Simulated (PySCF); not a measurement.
Gas-phase reaction: 3 AlH₂Cl → Al₂H₆ + AlCl₃

Method: PySCF energies plus ideal-gas RRHO corrections (1 bar). † marks an energy on the PBE0/def2-TZVP geometry and frequencies; other levels use their own. MP2 freezes the core. 6-31G* has spherical d functions here. All species are closed-shell singlets. AlH₂Cl, Al₂H₆: computed as isolated molecules; such fragments, hydroxides, amides, oligomers or adducts are transient or little studied in the gas. MP2 isn't extrapolated to the basis-set limit; its ΔH°(298 K) is -117.9 kJ in def2-SVP and -121.1 kJ in def2-TZVPP. The harmonic model lacks anharmonicity and excited electronic states, which grow with temperature; levels with a mode under 35 cm⁻¹ are left out.

ΔH° and ΔS° at 298 K: HF/6-31G* -68 kJ, -173 J/K; MP2/def2-TZVPP† -121 kJ, -171 J/K; PBE0/def2-QZVP† -123 kJ, -171 J/K.

**Question.** With the heat capacities included, give log10 K (1 bar) at 600, 800, 1000, 1400, 1800 K from HF/6-31G*, MP2/def2-TZVPP†, PBE0/def2-QZVP†.

**Answer.** 
```csv
T (K),HF/6-31G*,MP2/def2-TZVPP†,PBE0/def2-QZVP†
600,-3.1,1.7,1.9
800,-4.5,-0.9,-0.7
1000,-5.3,-2.4,-2.3
1400,-6.2,-4.1,-4.0
1800,-6.6,-4.9,-4.9
```
